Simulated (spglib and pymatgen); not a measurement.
This cell was written in a non-standard basis with a shifted origin.

```
CELL_PARAMETERS angstrom
      0.00943     5.72652    -3.52816
      0.99495     5.19310     4.15725
      5.92647     5.00279    -0.41274
ATOMIC_POSITIONS crystal
  Ca 0.37242 0.04028 0.97993
  Cu 0.37242 0.04028 0.47993
  Cu 0.87242 0.54028 0.97993
  Cu 0.87242 0.54028 0.47993
  O  0.06528 0.73314 0.45665
  O  0.84914 0.90272 0.81035
  O  0.89570 0.17784 0.14951
  O  0.50998 0.56356 0.14951
  O  0.23486 0.51700 0.81035
  O  0.67956 0.34742 0.84237
  O  0.20284 0.20986 0.28707
  O  0.20284 0.20986 0.67279
  O  0.54200 0.87070 0.28707
  O  0.06528 0.73314 0.11749
  O  0.54200 0.87070 0.67279
  O  0.67956 0.34742 0.50321
  Sn 0.87242 0.04028 0.97993
  Sn 0.37242 0.54028 0.97993
  Sn 0.87242 0.04028 0.47993
  Sn 0.37242 0.54028 0.47993
```

Problem. Determine the space group and list the independent atoms.

Solution. Cubic, point group m-3, Pearson symbol cI40; the primitive cell holds 20 atoms. Sites, in one of the equivalent choices of origin:

Space group Im-3 (No. 204); a = 7.767 Å, b = 7.767 Å, c = 7.767 Å, α = 90.00°, β = 90.00°, γ = 90.00°

```tsv
atom	site	symmetry	x	y	z
Ca	2a	m-3.	0.0000	0.0000	0.0000
Cu	6b	mmm..	0.0000	0.0000	0.5000
Sn	8c	.-3.	0.2500	0.2500	0.2500
O	24g	m..	0.0000	0.3071	0.1696
```

Structure: Materials Project mp-18190, relaxed with DFT. Analysis: spglib and pymatgen, 0.01 Å.
